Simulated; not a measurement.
Job for the program: R-PBE0/def2-TZVPP on C3H6O2 (SMILES COC(C)=O).

Input for the program:
```yaml
crystal:
  periodic: [false, false, false]
  atoms:
    - {symbol: C, position_ang: [1.84076118, 0.26364704, -0.07793224]}
    - {symbol: O, position_ang: [0.46792707, 0.33087569, -0.49228555]}
    - {symbol: C, position_ang: [-0.42408661, -0.24096714, 0.34310166]}
    - {symbol: C, position_ang: [-1.82349925, -0.11109400, -0.19214160]}
    - {symbol: O, position_ang: [-0.11432483, -0.77839426, 1.37498007]}
    - {symbol: H, position_ang: [1.97596731, 0.77012905, 0.87703509]}
    - {symbol: H, position_ang: [2.40685959, 0.76275908, -0.85927993]}
    - {symbol: H, position_ang: [2.15819566, -0.77348013, 0.02334536]}
    - {symbol: H, position_ang: [-1.89376548, -0.59364951, -1.16795381]}
    - {symbol: H, position_ang: [-2.52130829, -0.57159342, 0.50122432]}
    - {symbol: H, position_ang: [-2.07272636, 0.94176760, -0.33009337]}
basis:
  gaussian:
    orbitals: def2-TZVPP
hamiltonian:
  xc: {name: PBE0}
scf: {lower_state_search: off}
```

The head of its log:

```
WARN dft: RAYON_NUM_THREADS=2 ignored (pool sized by the plan → 2); use --threads N
Functional definition: PBE0
these checks for a lower state are left out or cut short: stability, starts, cluster_reference, orbital_swaps, neighbouring_geometries, increment
integrals: 0.14 GiB planned
1196 factors; their error is unknown
mean field: 1.35 GiB planned
mean field evaluation 1: about -7290.4354 eV, gradient 6.3e1 eV
mean field evaluation 2: about -7287.2143 eV, gradient 7.6e1 eV
```

Predict the final total energy.

-268.1955 hartree.
